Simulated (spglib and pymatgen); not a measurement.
**Dy(BC)₂ in P4/mbm**

Space group P4/mbm (No. 127); a = b = 5.3301 Å, c = 3.5720 Å, α = β = γ = 90.00°

```csv
atom,site,symmetry,x,y,z
Dy,2a,4/m..,0.0000,0.0000,0.0000
B,4h,m.2m,0.1364,0.3636,0.5000
C,4h,m.2m,0.3377,0.1623,0.5000
```

Problem. Generate every atomic position in the conventional cell.

Solution. 10 atoms, in fractional coordinates:

```
atom       x       y       z
----  ------  ------  ------
Dy    0.0000  0.0000  0.0000
Dy    0.5000  0.5000  0.0000
B     0.1364  0.3636  0.5000
B     0.3636  0.8636  0.5000
B     0.6364  0.1364  0.5000
B     0.8636  0.6364  0.5000
C     0.1623  0.6623  0.5000
C     0.3377  0.1623  0.5000
C     0.6623  0.8377  0.5000
C     0.8377  0.3377  0.5000
```

The structure is the DFT-relaxed one (GGA, GGA+U or r2SCAN) of Materials Project entry mp-2958. By spglib and pymatgen, symprec 0.01 Å.
